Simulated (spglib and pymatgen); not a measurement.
## Cs4Fe2O5: a form to analyse

Cs4Fe2O5: monoclinic, a = 7.4471 Å, b = 18.1708 Å, c = 7.7118 Å, α = 90.00°, β = 106.73°, γ = 90.00°.

Q: Compute d for (0 3 -1) and (-1 2 1) and their interplanar angle.

A: d(0 3 -1) = 4.683 Å, d(-1 2 1) = 5.052 Å, angle between normals 82.8°; both lie in the zone [513].

Q: Compute d for (0 -1 3) and (233) and their interplanar angle.

A: d(0 -1 3) = 2.439 Å, d(233) = 1.724 Å, angle between normals 37.5°; both lie in the zone [-6 3 1].

Q: Compute d for (-1 1 1) and (211) and their interplanar angle.

A: d(-1 1 1) = 5.765 Å, d(211) = 2.865 Å, angle between normals 101.9°; both lie in the zone [0 1 -1].

The structure is the DFT-relaxed one (GGA, GGA+U or r2SCAN) of Materials Project entry mp-1191216. By spglib and pymatgen, symprec 0.01 Å.
